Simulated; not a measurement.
Run on CoO (R3m, 4 atoms in the cell): relaxation of the atoms.

Level of theory: PBE (plane waves, PAW).

The change in words: one atom moved by 0.15 angstrom; relax: default → atoms; relax.f_tol: default → 0.01 eV/Å. Reference geometry:
```yaml
crystal:
  lattice:
    - [4.23870, 2.11935, 2.11935]
    - [2.11935, 4.23870, 2.11935]
    - [2.11935, 2.11935, 4.23870]
  atoms:
    - { symbol: Co, position: [0.00000, 0.00000, 0.00000], spin: 3.0 }
    - { symbol: Co, position: [0.50000, 0.50000, 0.50000], spin: -3.0 }
    - { symbol: O, position: [0.25000, 0.25000, 0.25000] }
    - { symbol: O, position: [0.75000, 0.75000, 0.75000] }
```
(The spins are starting values, not results.)

Reference input (self-consistent single point, DFT, PBE, plane waves, default PAW files): basis.ecutwfc = 420 eV; kpoints.mp_grid.grid = 10 10 10; hamiltonian.xc = pbe; hamiltonian.pseudopotentials = {kind: paw} (the program's default PAW files); magnetization.spin_polarized = true; scf.occupations.method = fermi_dirac; scf.occupations.width = 0.05 eV. This run's input differs from it in these lines:

```diff
@@ -6,3 +6,3 @@
   atoms:
-    - { symbol: Co, position: [0.000000, 0.000000, 0.000000], spin: 3.0 }
+    - { symbol: Co, position: [0.010216, 0.010216, 0.010216], spin: 3.0 }
     - { symbol: Co, position: [0.500000, 0.500000, 0.500000], spin: -3.0 }
@@ -25,2 +25,4 @@
     width: 0.05 eV
+relax:
+  f_tol: 0.01
 output:
```

The program printed (abridged):

```
   [... SCF lines of the steps left out ...]
relax step   1: F+E_penalty+E_count = -11384.40290452 eV  Δ(F+E_penalty+E_count) = +0.000e0 eV  max|allowed force component| = 8.386e-1 eV/Å  Δτ_max = 0.0000 Å  (19 SCF iters, dr2 threshold 2.50e-6 eV, accepted)
relax step   2: F+E_penalty+E_count = -11384.47074090 eV  Δ(F+E_penalty+E_count) = -6.784e-2 eV  max|allowed force component| = 5.412e-1 eV/Å  Δτ_max = 0.0390 Å  (14 SCF iters, dr2 threshold 4.39e-5 eV, accepted)
relax step   3: F+E_penalty+E_count = -11384.51893945 eV  Δ(F+E_penalty+E_count) = -4.820e-2 eV  max|allowed force component| = 2.495e-3 eV/Å  Δτ_max = 0.0734 Å  (18 SCF iters, dr2 threshold 1.83e-5 eV, accepted)
relax step   4: F+E_penalty+E_count = -11384.51894312 eV  Δ(F+E_penalty+E_count) = -3.668e-6 eV  max|allowed force component| = 3.255e-3 eV/Å  Δτ_max = 0.0000 Å  (9 SCF iters, accepted)
the relaxation is at rest under the 6 symmetry operations that the run kept from its start: a minimum is not shown …
the relaxation's final electronic state is not compared with the one that a single-point calculation of its input finds at the relaxed geometry …
Magnetization: 0.0010 μB (23.0005 up, 22.9995 down)
Absolute magnetization: 5.1180 μB (∫|ρ↑−ρ↓|, with the PAW one-centre terms)
Spin contamination: 2.4880 ħ² per cell (⟨S²⟩ above its minimum at these occupations)
   [... lines left out ...]
Free energy (F): -11384.518943 eV
Fermi energy:    14.182033 eV
   [... lines left out ...]
  atoms:
    - { symbol: Co, position: [0.002560583846889699, 0.0025605838468896955, 0.002560583846889693] }
    - { symbol: Co, position: [0.5025686846669769, 0.5025686846669769, 0.5025686846669768] }
    - { symbol: O, position: [0.252574660144888, 0.252574660144888, 0.25257466014488805] }
    - { symbol: O, position: [0.7525120713412453, 0.7525120713412453, 0.7525120713412454] }
```

The run converged. 

Summary of the result:
| Item | Value |
|---|---|
| Free energy E − TS (on the zero of these files) | -11384.5189 eV |
| Fermi level (on the code's own zero) | 14.18 eV |
| Pressure | -1.37 GPa |
| Largest force (vector length) | 0.006 eV/Å |
| Size of the cell's spin moment | 0.00 μB |
| Relaxation steps | 4 |

The starting cell has typed, rounded lattice constants, without a prior relaxation at this level. Its lattice was rescaled by up to half a per cent. For this run, on top of that: one atom moved by 0.15 angstrom. The magnetic order is the one reached from the typed start; others were not searched systematically. The relaxation keeps the symmetry of its start, so its end need not be a minimum. The program's pressure includes its estimate of the finite-basis (Pulay) stress. Without the estimate this run gives -2.11 GPa.

Cost on one core of a shared machine: roughly 2 min.

Keys are those of the program.
